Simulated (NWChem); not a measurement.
```tsv
	SMILES	formula	geometry optimised at
A	FC(F)(F)BCl	CHBClF3	B3LYP/6-31G* (spherical d)
B	C=CBC	C3H7B	B3LYP/6-31G* (spherical d)
C	C=C1[SiH2]O[SiH2]1	C2H6OSi2	PBE0/def2-SVP
D	C1=N[SiH2][SiH2]O1	CH5NOSi2	B3LYP/6-31G* (spherical d)
```

Rank by dipole moment, lowest first, as NWChem gives it at M06-2X/6-31G*. Flexible species stand in one conformer each, which need not be the lowest.

B (0.88 D), A (1.43 D), D (1.73 D), C (2.09 D)
